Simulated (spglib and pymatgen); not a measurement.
ZrTlCuS$_{3}$: one structure

```
ZrTlCuS3
1.0
    1.87053    -7.19858     0.00000
    1.87053     7.19858     0.00000
    0.00000     0.00000     9.82593
Zr Tl Cu S
2 2 2 6
Direct
  0.00000   0.00000   0.00000
  0.00000   0.00000   0.50000
  0.74553   0.25447   0.75000
  0.25447   0.74553   0.25000
  0.53570   0.46430   0.25000
  0.46430   0.53570   0.75000
  0.62083   0.37917   0.05238
  0.37917   0.62083   0.94762
  0.37917   0.62083   0.55238
  0.62083   0.37917   0.44762
  0.93749   0.06251   0.25000
  0.06251   0.93749   0.75000
```

Q: Determine the space group and list the independent atoms.

A: Orthorhombic, point group mmm, Pearson symbol oS24; the primitive cell holds 12 atoms. Sites, in one of the equivalent choices of origin:

Space group Cmcm (No. 63); a = 3.7411 Å, b = 14.3972 Å, c = 9.8259 Å, α = β = γ = 90.00°

```json
[
 {"atom": "Zr", "site": "4a", "symmetry": "2/m..", "x": "0.0000", "y": "0.0000", "z": "0.0000"},
 {"atom": "Tl", "site": "4c", "symmetry": "m2m", "x": "0.0000", "y": "0.2545", "z": "0.2500"},
 {"atom": "Cu", "site": "4c", "symmetry": "m2m", "x": "0.0000", "y": "0.5357", "z": "0.2500"},
 {"atom": "S", "site": "8f", "symmetry": "m..", "x": "0.0000", "y": "0.6208", "z": "0.0524"},
 {"atom": "S", "site": "4c", "symmetry": "m2m", "x": "0.0000", "y": "0.0625", "z": "0.7500"}
]
```

Coordinates from mp-7049 of the Materials Project (computed, not measured). By spglib and pymatgen, symprec 0.01 Å.
